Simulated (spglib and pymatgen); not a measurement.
```
CELL_PARAMETERS angstrom
      5.75690     0.00000     0.00000
     -2.87845     4.98562     0.00000
      0.00000     0.00000     4.60973
ATOMIC_POSITIONS crystal
  Li 0.17311 0.34623 0.25000
  Li 0.82689 0.65377 0.75000
  Li 0.82689 0.17311 0.75000
  Li 0.17311 0.82689 0.25000
  Li 0.65377 0.82689 0.25000
  Li 0.34623 0.17311 0.75000
  Ag 0.33333 0.66667 0.75000
  Ag 0.66667 0.33333 0.25000
```

### Question
Give the reciprocal lattice vectors (with 2π) and the volume of the Brillouin zone.

### Answer
rows in 1/Å:
```
1.0914  0.6301  0.0000
0.0000  1.2603  0.0000
0.0000  0.0000  1.3630
```

Zone volume 1.875 Å⁻³.

### Question
Reduce the Γ-centred 12×12×10 Monkhorst–Pack mesh by symmetry and time reversal: how many points are left?

### Answer
114 of 1440.

Coordinates from mp-977126 of the Materials Project (computed, not measured). Analysis: spglib and pymatgen, 0.01 Å.
